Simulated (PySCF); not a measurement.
Gas-phase reaction: Br2 + H2O2 ⇌ 2 HOBr

Energies from PySCF, thermal terms from the rigid-rotor harmonic-oscillator model, ideal gas at 1 bar. S°(298 K) at PBE0/def2-TZVP differs from the NASA 1993 table for H2O2 (-8 J/mol/K); whether the harmonic model or the table's entry is off was not settled. † marks an energy on the PBE0/def2-TZVP geometry and frequencies. MP2 freezes the core. All species are closed-shell singlets. B3LYP is the form with VWN-RPA correlation. Br: all electrons, no relativistic terms. No R ln 2 is added for the mirror-image form of H2O2. MP2 isn't extrapolated to the basis-set limit; its ΔH°(298 K) is -5.3 kJ in def2-SVP and -33.1 kJ in def2-TZVPP. The harmonic model lacks anharmonicity and excited electronic states, which grow with temperature; levels with a mode under 35 cm⁻¹ are left out. Internal rotation in H2O2 is treated as a harmonic vibration of one conformer, which makes the entropy rough.

| level | ΔE electronic, kJ | ΔH°(298 K), kJ | ΔS°(298 K), J/K | ΔG°(1400 K), kJ |
|---|---|---|---|---|
| B3LYP/def2-TZVP† | -15 | -20 | 23 | -50 |
| M06-2X/def2-TZVP† | -11 | -15 | 23 | -45 |
| MP2/def2-SVP† | -1 | -5 | 23 | -35 |
| MP2/def2-TZVPP† | -29 | -33 | 23 | -63 |
| r2SCAN/def2-TZVP† | -14 | -19 | 23 | -49 |
| ωB97M-V/def2-TZVP† | -15 | -19 | 23 | -49 |
ΔH° is lowest at MP2/def2-TZVPP† and highest at MP2/def2-SVP†. No reference value is set beside these.
